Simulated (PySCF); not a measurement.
The multiplicity is imposed and other spin states were not computed.

Z-matrix (Å, degrees):
```
Ti
F 1 1.7792
O 1 1.7842 2 109.62
C 3 1.4021 1 150.97 2 115.71
H 4 1.1071 3 110.11 1 -112.62
H 4 1.1072 5 108.27 3 120.41
H 4 1.1079 5 108.61 6 117.76
O 1 1.7848 2 109.39 3 120.18
C 8 1.4025 1 149.81 2 118.42
H 9 1.1070 8 110.02 1 -122.91
H 9 1.1073 10 108.29 8 120.51
H 9 1.1080 10 108.61 11 117.74
O 1 1.7855 2 109.65 8 119.93
C 13 1.4027 1 149.21 2 117.15
H 14 1.1070 13 110.05 1 -119.90
H 14 1.1073 15 108.29 13 120.48
H 14 1.1080 15 108.62 16 117.74
```
Charge 0, spin multiplicity 1.

Task: Estimate the charge on the central atom (Mulliken), HOMO–LUMO gap, total energy, charge on the central atom (meta-Löwdin) and HOMO that TPSSh-D3(BJ)/def2-TZVP // TPSS-D3(BJ)/def2-SVP run with PySCF returns for this input.

Result: 
```
Property                                         Result
----------------------------------------  -------------
charge on the central atom (Mulliken)            1.59 e
HOMO–LUMO gap                                   5.72 eV
total energy                              -1295.1730 Ha
charge on the central atom (meta-Löwdin)         1.43 e
HOMO                                           -7.28 eV
```
